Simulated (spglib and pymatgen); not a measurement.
Space group R-3m, hexagonal axes (No. 166); a = b = 2.7668 Å, c = 13.6811 Å, α = β = 90.00°, γ = 120.00°

| atom | site | symmetry | x | y | z |
|---|---|---|---|---|---|
| Pd | 3a | -3m | 0.0000 | 0.0000 | 0.0000 |
| Pt | 3b | -3m | 0.0000 | 0.0000 | 0.5000 |

**Question.** What layers does a cut along (100) meet, and what is the surface unit cell?

**Answer.** Surface mesh 2.767 Å × 13.681 Å, angle 90.0°, area 37.85 Å². The stacking repeats (up to a lateral shift) every 0.799 Å. Layers (atoms within 0.1 Å grouped), per mesh:

```
layer  height (Å)  atoms  gap to next (Å)
-----  ----------  -----  ---------------
1            0.00  Pt Pd             0.80
```

Structure: Materials Project mp-1219908, relaxed with DFT. (spglib and pymatgen; tolerance 0.01 Å.)
